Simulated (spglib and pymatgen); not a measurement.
```
CELL_PARAMETERS angstrom
      4.14913     0.00000     0.00000
      0.00000     4.14913     0.00000
      0.00000     0.00000     4.14913
ATOMIC_POSITIONS crystal
  Ce 0.00000 0.00000 0.00000
  Pt 0.00000 0.50000 0.50000
  Pt 0.50000 0.00000 0.50000
  Pt 0.50000 0.50000 0.00000
```

Q: Compute the reciprocal basis b1, b2, b3 (a_i·b_j = 2π δ_ij).

A: rows in 1/Å:
```
1.5143  0.0000  0.0000
0.0000  1.5143  0.0000
0.0000  0.0000  1.5143
```

Zone volume 3.473 Å⁻³.

Q: How many irreducible k-points remain of a Γ-centred 8×8×8 mesh, with time reversal?

A: 35 of 512.

Q: Give a standard band path and its points in this reciprocal basis.

A: This is not unique; one that fits is the path of Hinuma et al. (seekpath, lattice type cP2): Γ–X, X–M, M–Γ, Γ–R, R–X, R–M.

```
point      k1      k2      k3
-----  ------  ------  ------
Γ      0.0000  0.0000  0.0000
X      0.0000  0.5000  0.0000
M      0.5000  0.5000  0.0000
R      0.5000  0.5000  0.5000
```

The structure is the DFT-relaxed one (GGA, GGA+U or r2SCAN) of Materials Project entry mp-11318. By spglib and pymatgen, symprec 0.01 Å.
